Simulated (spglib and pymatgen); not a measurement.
Space group C2/c (No. 15); a = 18.162 Å, b = 11.115 Å, c = 16.341 Å, α = γ = 90.00°, β = 116.68°

```
atom  site  symmetry       x       y       z
----  ----  --------  ------  ------  ------
Te      8f         1  0.0016  0.2343  0.3895
Te      8f         1  0.3608  0.0237  0.1825
Br      8f         1  0.1180  0.2448  0.5491
Br      8f         1  0.0007  0.0076  0.3758
Br      8f         1  0.3728  0.2513  0.1919
Br      8f         1  0.4995  0.0095  0.1245
Br      8f         1  0.1121  0.2456  0.0626
Br      8f         1  0.2565  0.0195  0.0154
Br      8f         1  0.1284  0.2495  0.3135
Br      8f         1  0.2580  0.0092  0.2466
```

### Question
Do the factor-group analysis of the Γ-point phonons.

### Answer
Point group 2/m, 40 atoms in the primitive cell, 120 modes. Γ = 30Ag + 30Bg + 30Au + 30Bu. Acoustic: Au + 2Bu. IR active: 29Au + 28Bu. Raman active: 30Ag + 30Bg. Silent: none. (Labels as in phonopy's character tables, standard setting.)

Coordinates from mp-1208424 of the Materials Project (computed, not measured). Worked out with spglib and pymatgen to 0.01 Å.
